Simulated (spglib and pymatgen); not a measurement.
An unreduced description of a crystal follows.

```cif
data_Co2Nb8P2
_chemical_formula_sum 'Co2 Nb8 P2'
_space_group_name_H-M_alt 'P 1'
_space_group_IT_number 1
_cell_length_a 7.94914
_cell_length_b 6.15363
_cell_length_c 8.70255
_cell_angle_alpha 135.000
_cell_angle_beta 56.812
_cell_angle_gamma 140.726
loop_
_space_group_symop_operation_xyz
  'x, y, z'
loop_
_atom_site_label
_atom_site_type_symbol
_atom_site_fract_x
_atom_site_fract_y
_atom_site_fract_z
_atom_site_occupancy
Co1 Co 0.25777 0.61720 0.01368 1
Co2 Co 0.75777 0.11720 0.01368 1
Nb1 Nb 0.00777 0.54254 0.34834 1
Nb2 Nb 0.00777 0.87322 0.85436 1
Nb3 Nb 0.50777 0.37322 0.67902 1
Nb4 Nb 0.50777 0.36118 0.34834 1
Nb5 Nb 0.50777 0.69186 0.17300 1
Nb6 Nb 0.50777 0.04254 0.85436 1
Nb7 Nb 0.00777 0.86118 0.17300 1
Nb8 Nb 0.00777 0.19186 0.67902 1
P1 P 0.75777 0.11720 0.51368 1
P2 P 0.25777 0.61720 0.51368 1
```

### Question
Determine the space group and list the independent atoms.

### Answer
Tetragonal, point group 4/mmm, Pearson symbol tP12; the primitive cell holds 12 atoms. Sites, in one of the equivalent choices of origin:

Space group P4/mcc (No. 124); a = b = 6.154 Å, c = 5.032 Å, α = β = γ = 90.00°

```
atom  site  symmetry       x       y       z
----  ----  --------  ------  ------  ------
Nb      8m       m..  0.1593  0.3347  0.0000
Co      2a       422  0.0000  0.0000  0.2500
P       2c       422  0.5000  0.5000  0.2500
```

The structure is the DFT-relaxed one (GGA, GGA+U or r2SCAN) of Materials Project entry mp-21447. (spglib and pymatgen; tolerance 0.01 Å.)
